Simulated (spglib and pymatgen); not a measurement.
Given:

```yaml
crystal:
  lattice:
    - [8.17925, -3.27842, 0.00000]
    - [8.17925, 3.27842, 0.00000]
    - [-0.97209, 0.00000, 7.51820]
  atoms:
    - { symbol: Yb, position: [0.79701, 0.02133, 0.08043] }
    - { symbol: Yb, position: [0.20299, 0.97867, 0.91957] }
    - { symbol: Yb, position: [0.97867, 0.20299, 0.41957] }
    - { symbol: Yb, position: [0.02133, 0.79701, 0.58043] }
    - { symbol: Yb, position: [0.20155, 0.36437, 0.18086] }
    - { symbol: Yb, position: [0.79845, 0.63563, 0.81914] }
    - { symbol: Yb, position: [0.63563, 0.79845, 0.31914] }
    - { symbol: Yb, position: [0.36437, 0.20155, 0.68086] }
    - { symbol: Yb, position: [0.42061, 0.57939, 0.25000] }
    - { symbol: Yb, position: [0.57939, 0.42061, 0.75000] }
    - { symbol: Pd, position: [0.59657, 0.18295, 0.41924] }
    - { symbol: Pd, position: [0.40343, 0.81705, 0.58076] }
    - { symbol: Pd, position: [0.81705, 0.40343, 0.08076] }
    - { symbol: Pd, position: [0.18295, 0.59657, 0.91924] }
```

Q: Reduce this cell to its standard setting and name the space group.

A: Monoclinic, point group 2/m, Pearson symbol mS28; the primitive cell holds 14 atoms. Sites, in one of the equivalent choices of origin:

Space group C2/c (No. 15); a = 16.359 Å, b = 6.557 Å, c = 7.581 Å, α = γ = 90.00°, β = 97.37°

| atom | site | symmetry | x | y | z |
|---|---|---|---|---|---|
| Yb | 8f | 1 | 0.0908 | 0.1122 | 0.4196 |
| Yb | 8f | 1 | 0.2830 | 0.0814 | 0.1809 |
| Yb | 4e | 2 | 0.0000 | 0.5794 | 0.2500 |
| Pd | 8f | 1 | 0.1102 | 0.2932 | 0.0808 |

Coordinates from mp-1104397 of the Materials Project (computed, not measured). Analysis: spglib and pymatgen, 0.01 Å.
